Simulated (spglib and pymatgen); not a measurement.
```yaml
crystal:
  lattice:
    - [3.64749, 0.00000, 0.00000]
    - [0.00000, 3.64749, 0.00000]
    - [0.00000, 0.00000, 7.13897]
  atoms:
    - { symbol: Hf, position: [0.00000, 0.50000, 0.36037] }
    - { symbol: Hf, position: [0.50000, 0.00000, 0.63963] }
    - { symbol: V, position: [0.00000, 0.00000, 0.00000] }
    - { symbol: V, position: [0.50000, 0.50000, 0.00000] }
    - { symbol: Si, position: [0.00000, 0.50000, 0.75284] }
    - { symbol: Si, position: [0.50000, 0.00000, 0.24716] }
```

### Question
Give the reciprocal lattice vectors (with 2π) and the volume of the Brillouin zone.

### Answer
rows in 1/Å:
```
1.7226  0.0000  0.0000
0.0000  1.7226  0.0000
0.0000  0.0000  0.8801
```

Zone volume 2.612 Å⁻³.

### Question
How many irreducible k-points remain of a Γ-centred 10×10×6 mesh, with time reversal?

### Answer
84 of 600.

The structure is the DFT-relaxed one (GGA, GGA+U or r2SCAN) of Materials Project entry mp-1018720. Worked out with spglib and pymatgen to 0.01 Å.
